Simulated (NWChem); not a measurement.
System: C₂H₄BFO₂; SMILES FB(CO)C=O

```xyz
10

O     -0.9415    -2.1122     0.2178
C      0.1675    -1.6293     0.2714
B      0.3942    -0.0358     0.1674
F      1.6366     0.4031     0.2262
C     -0.8281     0.9214     0.0046
O     -0.4530     2.2649    -0.0735
H      1.0646    -2.2979     0.3960
H     -1.5134     0.6936     0.8529
H     -1.3891     0.5574    -0.8864
H     -1.2445     2.8016    -0.1720
```
Atoms are numbered in this order, from 1.

Results from NWChem. Pople sets run with spherical d functions. All runs use the structure optimised with PBE0/def2-SVP. Atomic charges in e: unrestrained fits to the electrostatic potential beside Mulliken populations; buried atoms are poorly determined by the fit.

For level Hartree-Fock/6-31G*:

| Property | Result |
|---|---|
| Mulliken O1 | -0.48 |
| ESP B3 | 0.54 |
| Mulliken B3 | 0.76 |
| Mulliken F4 | -0.37 |
| Mulliken C5 | -0.20 |

Problem. What are these values for level B3LYP/def2-SVP?

Solution. The Mulliken O1 is -0.21. The ESP B3 comes out as 0.36. The Mulliken B3 is 0.02, the Mulliken F4 is -0.05 and the Mulliken C5 is 0.16.
